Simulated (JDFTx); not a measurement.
System: ScPd(100) (Pm-3m bulk; lattice of mp-2781, not re-optimised at this level), 1x1 cell of 5 atoms in 5 planes (Pd outermost, slab composition Sc2Pd3), area 10.89 Å² a face, 6.6 Å between the outermost planes in a cell 22.6 Å high; k mesh 6×6×1, Fermi width 0.01 Ha, no spin polarisation. Whether this polymorph is the ambient one wasn't checked. Neither spin polarisation nor a larger cell was tried.

Method: PBE, GBRV ultrasoft potentials, plane waves to 20/100 Ha, in a modified build of JDFTx. Vacuum. The outer atoms relax from bulk positions, keeping the cell's symmetry; the lattice is not PBE's own optimum in this code, and that strain can shift the moves by a few hundredths of an ångström. Input:

```
lattice \
  6.2350946564 0.0000000000 0.0000000000 \
  0.0000000000 6.2350946564 0.0000000000 \
  0.0000000000 0.0000000000 42.7078104165
coords-type Lattice
ion Pd 0.0000000000 0.0000000000 -0.1459942480 1
ion Pd 0.0000000000 0.0000000000 0.0000000000 0
ion Pd 0.0000000000 0.0000000000 0.1459942480 1
ion Sc 0.5000000000 0.5000000000 -0.0729971240 0
ion Sc 0.5000000000 0.5000000000 0.0729971240 0
ion-species pseudo/pd_pbe_v1.4.upf
ion-species pseudo/sc_pbe_v1.upf
elec-cutoff 20 100
elec-ex-corr gga-PBE
coulomb-interaction Slab 001
coulomb-truncation-embed 0 0 0
kpoint-folding 6 6 1
elec-smearing Fermi 0.01
lcao-params 10
elec-n-bands 47
electronic-scf nIterations 100 energyDiffThreshold 1e-07
ionic-minimize nIterations 10 energyDiffThreshold 1e-5 knormThreshold 4e-4
dump-name vac.$VAR
dump End State Ecomponents EigStats BandEigs Forces ElecDensity IonicPositions Fillings Kpoints Dtot
```

Q: How far do the free atoms of the upper face move along the normal, and how much energy is released?

A: Pd (atom 3) -0.21 Å (positive: outward). The free energy falls by 0.154 eV per cell, 114 mJ/m².
